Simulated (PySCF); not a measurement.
H4Al2Cl2, singlet, at a GFN2-xTB geometry (such geometries of metal compounds can be far from the true shape); PySCF with DF-SVWN5/aug-cc-pVDZ.

Here is a job for PySCF.
```python
from pyscf import gto, scf, dft
import numpy

mol = gto.M(
    atom='''
Al    1.55620752   -0.01473727    0.00364963
Al   -1.55620752    0.01473727   -0.00364963
Cl    0.01456879    1.54563243    0.02913942
H     2.25190098   -0.04718921    1.37716227
H     2.25882487    0.00447267   -1.36658368
Cl   -0.01456879   -1.54563243   -0.02913942
H    -2.25882487   -0.00447267    1.36658368
H    -2.25190098    0.04718921   -1.37716227
''',
    basis='aug-cc-pvdz',
    verbose=4,
)
print('smallest overlap eigenvalue', numpy.linalg.eigvalsh(mol.intor('int1e_ovlp'))[0])

mf = dft.RKS(mol)
mf.xc = 'lda,vwn'
mf = mf.density_fit(auxbasis='def2-universal-jkfit')
mf = scf.addons.remove_linear_dep_(mf, threshold=1e-4, lindep=1e-4)
mf.kernel()
mf.analyze()
```

The log (banner, timings and long lists left out):

```
PySCF version 2.14.0

[INPUT] verbose = 4
[INPUT] num. atoms = 8
[INPUT] num. electrons = 64
[INPUT] charge = 0
[INPUT] spin (= nelec alpha-beta = 2S) = 0
[INPUT] symmetry False subgroup None
[INPUT] Mole.unit = angstrom
[INPUT] Symbol           X                Y                Z      unit          X                Y                Z       unit  Magmom
[INPUT]  1 Al     1.556207520000  -0.014737270000   0.003649630000 AA    2.940806005789  -0.027849404124   0.006896801156 Bohr   0.0
[INPUT]  2 Al    -1.556207520000   0.014737270000  -0.003649630000 AA   -2.940806005789   0.027849404124  -0.006896801156 Bohr   0.0
[INPUT]  3 Cl     0.014568790000   1.545632430000   0.029139420000 AA    0.027531023066   2.920821981946   0.055065523229 Bohr   0.0
[INPUT]  4 H      2.251900980000  -0.047189210000   1.377162270000 AA    4.255476111840  -0.089174682935   2.602459519384 Bohr   0.0
[INPUT]  5 H      2.258824870000   0.004472670000  -1.366583680000 AA    4.268560367656   0.008452121346  -2.582468881500 Bohr   0.0
[INPUT]  6 Cl    -0.014568790000  -1.545632430000  -0.029139420000 AA   -0.027531023066  -2.920821981946  -0.055065523229 Bohr   0.0
[INPUT]  7 H     -2.258824870000  -0.004472670000   1.366583680000 AA   -4.268560367656  -0.008452121346   2.582468881500 Bohr   0.0
[INPUT]  8 H     -2.251900980000   0.047189210000  -1.377162270000 AA   -4.255476111840   0.089174682935  -2.602459519384 Bohr   0.0

nuclear repulsion = 340.448349984325
number of shells = 52
number of NR pGTOs = 244
number of NR cGTOs = 144
basis = aug-cc-pvdz
ecp = {}
input.py:23: DeprecationWarning: remove_linear_dep_ is deprecated and will be removed in a future release. Linear dependency handling is now built into the SCF procedure by default. Linear dependency removal can be controlled using the following settings:
  pyscf.scf.hf.remove_overlap_zero_eigenvalue = True
  pyscf.scf.hf.overlap_zero_eigenvalue_threshold = 1e-6

  mf = scf.addons.remove_linear_dep_(mf, threshold=1e-4, lindep=1e-4)
smallest overlap eigenvalue 0.00028336036664172417
Applying remove_linear_dep_ on SCF object.
Using canonical orthogonalization with threshold 0.0001

******** <class 'pyscf.df.df_jk.DFRKS'> ********
method = DFRKS
initial guess = minao
damping factor = 0
level_shift factor = 0
DIIS = <class 'pyscf.scf.diis.CDIIS'>
diis_start_cycle = 1
diis_space = 8
diis_damp = 0
SCF conv_tol = 1e-09
SCF conv_tol_grad = None
SCF max_cycles = 50
direct_scf = False
XC library pyscf.dft.libxc version 7.1.2
    S. Lehtola, C. Steigemann, M. J. T. Oliveira, and M. A. L. Marques,  SoftwareX 7, 1–5 (2018)
XC functionals = lda,vwn
    P. A. M. Dirac,  Math. Proc. Cambridge Philos. Soc. 26, 376 (1930)
    F. Bloch,  Z. Phys. 57, 545 (1929)
    S. H. Vosko, L. Wilk, and M. Nusair,  Can. J. Phys. 58, 1200 (1980)
radial grids:
    Treutler-Ahlrichs [JCP 102, 346 (1995); DOI:10.1063/1.469408] (M4) radial grids

becke partition: Becke, JCP 88, 2547 (1988); DOI:10.1063/1.454033
pruning grids: <function nwchem_prune>
grids dens level: 3
symmetrized grids: False
atomic radii adjust function: <function treutler_atomic_radii_adjust>
small_rho_cutoff = 0
Set gradient conv threshold to 3.16228e-05
Initial guess from minao.
tot grids = 115352
init E= -1402.9537263317
  HOMO = -0.304010746696894  LUMO = -0.0831673880934338  gap/eV = 6.00945
cycle= 1 E= -1402.6574134726  delta_E= 0.296  |g|= 0.253  |ddm|= 2.82
  HOMO = -0.237616298830989  LUMO = -0.0663781516386783  gap/eV = 4.65963
cycle= 2 E= -1402.66783528928  delta_E= -0.0104  |g|= 0.195  |ddm|= 1.01
  HOMO = -0.253544908222378  LUMO = -0.0683950310749111  gap/eV = 5.03818
cycle= 3 E= -1402.67842734746  delta_E= -0.0106  |g|= 0.0444  |ddm|= 0.411
  HOMO = -0.257621767191266  LUMO = -0.0696820453306009  gap/eV = 5.11410
cycle= 4 E= -1402.67905359953  delta_E= -0.000626  |g|= 0.00841  |ddm|= 0.078
  HOMO = -0.25759860989601  LUMO = -0.0699221456472796  gap/eV = 5.10694
cycle= 5 E= -1402.67907773291  delta_E= -2.41e-05  |g|= 0.00157  |ddm|= 0.0154
  HOMO = -0.257543798156855  LUMO = -0.0699514788781097  gap/eV = 5.10465
cycle= 6 E= -1402.6790785013  delta_E= -7.68e-07  |g|= 0.000407  |ddm|= 0.00355
  HOMO = -0.257491742124406  LUMO = -0.0698996658138968  gap/eV = 5.10464
cycle= 7 E= -1402.67907856802  delta_E= -6.67e-08  |g|= 2.87e-05  |ddm|= 0.00105
  HOMO = -0.257496223799814  LUMO = -0.069902464480522  gap/eV = 5.10469
cycle= 8 E= -1402.67907856827  delta_E= -2.53e-10  |g|= 3.02e-06  |ddm|= 6.83e-05
  HOMO = -0.257496127837925  LUMO = -0.0699023191598251  gap/eV = 5.10469
Extra cycle  E= -1402.67907856828  delta_E= -5e-12  |g|= 2.15e-06  |ddm|= 9.45e-06
converged SCF energy = -1402.67907856828
**** SCF Summaries ****
Total Energy =                       -1402.679078568278555
Nuclear Repulsion Energy =             340.448349984324807
One-electron Energy =                -2625.045377830373582
Two-electron Energy =                  881.917949277770390
Two-electron Coulomb Energy =          972.159345632313148
DFT Exchange-Correlation Energy =      -90.241396354542772
HOMO-LUMO gap [eV] =                     5.104687542901809
**** MO energy ****
MO #1   energy= -100.350799388439  occ= 2
MO #2   energy= -100.350799330803  occ= 2
MO #3   energy= -55.1530331257119  occ= 2
MO #4   energy= -55.1530290657535  occ= 2
MO #5   energy= -9.18211024539695  occ= 2
MO #6   energy= -9.18207750807614  occ= 2
MO #7   energy= -7.03648262230792  occ= 2
MO #8   energy= -7.03647479845014  occ= 2
MO #9   energy= -7.03541870354931  occ= 2
MO #10  energy= -7.03541162847997  occ= 2
MO #11  energy= -7.03168509294821  occ= 2
MO #12  energy= -7.03168075591287  occ= 2
MO #13  energy= -3.93421992756715  occ= 2
MO #14  energy= -3.93419758697596  occ= 2
MO #15  energy= -2.56818708371166  occ= 2
MO #16  energy= -2.56816027638081  occ= 2
MO #17  energy= -2.5659727672269   occ= 2
MO #18  energy= -2.56589436567546  occ= 2
MO #19  energy= -2.56010153220758  occ= 2
MO #20  energy= -2.56009907393661  occ= 2
MO #21  energy= -0.81779245238106  occ= 2
MO #22  energy= -0.789622307298121 occ= 2
MO #23  energy= -0.456267610612317 occ= 2
MO #24  energy= -0.448106794053257 occ= 2
MO #25  energy= -0.399730633437176 occ= 2
MO #26  energy= -0.371510553894617 occ= 2
MO #27  energy= -0.34611471981819  occ= 2
MO #28  energy= -0.338265091318577 occ= 2
MO #29  energy= -0.335740439131084 occ= 2
MO #30  energy= -0.305277464926511 occ= 2
MO #31  energy= -0.277592575338539 occ= 2
MO #32  energy= -0.257496127837925 occ= 2
MO #33  energy= -0.0699023191598251 occ= 0
MO #34  energy= -0.0308755492528777 occ= 0
MO #35  energy= -0.0294977085372781 occ= 0
MO #36  energy= -0.0129754439350547 occ= 0
MO #37  energy= -0.000753248710419374 occ= 0
MO #38  energy= 0.00399117168049257 occ= 0
MO #39  energy= 0.00899638354770049 occ= 0
MO #40  energy= 0.0189270492840308 occ= 0
 ** Mulliken pop on meta-lowdin orthogonal AOs  **
 ** Mulliken pop  **
 ** Mulliken atomic charges  **
charge of    0Al =      0.37271
charge of    1Al =      0.37271
charge of    2Cl =     -0.16386
charge of    3H =     -0.10443
charge of    4H =     -0.10443
charge of    5Cl =     -0.16386
charge of    6H =     -0.10443
charge of    7H =     -0.10443
Dipole moment(X, Y, Z, Debye): -0.00000,  0.00000, -0.00000
```
